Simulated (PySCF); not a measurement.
Gas-phase reaction: Si2H6 + C4H10 (isobutane) = 2 (CH3)2SiH2

Method: PySCF energies plus ideal-gas RRHO corrections (1 bar). † marks an energy on the PBE0/def2-TZVP geometry and frequencies; other levels use their own. MP2 and CCSD(T) freeze the core. 6-31G* has spherical d functions here. All species are closed-shell singlets. B3LYP is the form with VWN-RPA correlation. MP2 isn't extrapolated to the basis-set limit; its ΔH°(298 K) is -86.1 kJ in def2-SVP and -121.6 kJ in def2-TZVPP. CCSD(T) isn't extrapolated to the basis-set limit. The harmonic model lacks anharmonicity and excited electronic states, which grow with temperature; levels with a mode under 35 cm⁻¹ are left out. Internal rotation in Si2H6, C4H10 (isobutane), (CH3)2SiH2 is treated as a harmonic vibration of one conformer, which makes the entropy rough.

ΔH° and ΔS° at 298 K: B3LYP/6-31G* -88 kJ, 29 J/K; BLYP/def2-TZVP† -114 kJ, 27 J/K; CCSD(T)/def2-SVP† -72 kJ, 27 J/K; HF/def2-TZVP† -111 kJ, 27 J/K; MP2/def2-SVP† -86 kJ, 27 J/K.

### Question
With the heat capacities included, give log10 K (1 bar) at 500, 600, 1000, 1200, 1600 K from B3LYP/6-31G*, BLYP/def2-TZVP†, CCSD(T)/def2-SVP†, HF/def2-TZVP†, MP2/def2-SVP†.

### Answer
| T (K) | B3LYP/6-31G* | BLYP/def2-TZVP† | CCSD(T)/def2-SVP† | HF/def2-TZVP† | MP2/def2-SVP† |
|---|---|---|---|---|---|
| 500 | 10.8 | 13.4 | 9.1 | 13.1 | 10.5 |
| 600 | 9.3 | 11.5 | 7.8 | 11.2 | 9.0 |
| 1000 | 6.3 | 7.6 | 5.4 | 7.4 | 6.1 |
| 1200 | 5.6 | 6.7 | 4.8 | 6.5 | 5.4 |
| 1600 | 4.7 | 5.5 | 4.1 | 5.3 | 4.5 |
